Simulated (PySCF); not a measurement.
Gas-phase reaction: 2 SnHCl + H2 + 2 Cl = 2 SnH2Cl2

Method: PySCF energies (xtb for GFN2) plus ideal-gas RRHO corrections (1 bar). † marks an energy on the PBE0/def2-TZVP geometry and frequencies; other levels use their own. CCSD(T) freezes the core. Open shells (unrestricted): Cl (multiplicity 2, electronic degeneracy 6); the rest are closed-shell singlets. GFN2 has no spin-polarisation term. Spin-orbit splitting is ignored; it lowers the true energy and changes the entropy of Cl. B3LYP is the form with VWN-RPA correlation. Sn: scalar-relativistic def2 core potential, no spin-orbit coupling. SnHCl, SnH2Cl2: computed as isolated molecules; such fragments, hydroxides, amides, oligomers or adducts are transient or little studied in the gas. CCSD(T) isn't extrapolated to the basis-set limit; its ΔH°(298 K) is -598.5 kJ in def2-SVP and -634.4 kJ in def2-TZVPP. The harmonic model lacks anharmonicity and excited electronic states, which grow with temperature; levels with a mode under 35 cm⁻¹ are left out. Soft modes under 120 cm⁻¹ make the harmonic entropy rough for SnH2Cl2.

ΔH° and ΔS° at 298 K: B3LYP/def2-TZVP† -573 kJ, -385 J/K; CCSD(T)/def2-TZVPP† -634 kJ, -385 J/K; GFN2-xTB -369 kJ, -377 J/K; HF/def2-TZVP† -503 kJ, -385 J/K.

Problem. With the heat capacities included, give log10 K (1 bar) at 600, 1000, 1600, 1800, 2500 K from B3LYP/def2-TZVP†, CCSD(T)/def2-TZVPP†, GFN2-xTB, HF/def2-TZVP†.

Solution. 
```
T (K)  B3LYP/def2-TZVP†  CCSD(T)/def2-TZVPP†  GFN2-xTB  HF/def2-TZVP†
-----  ----------------  -------------------  --------  -------------
600                29.7                 35.0      12.4           23.6
1000                9.8                 13.0      -0.4            6.1
1600               -1.3                  0.7      -7.3           -3.6
1800               -3.3                 -1.5      -8.6           -5.3
2500               -7.7                 -6.4     -11.3           -9.2
```
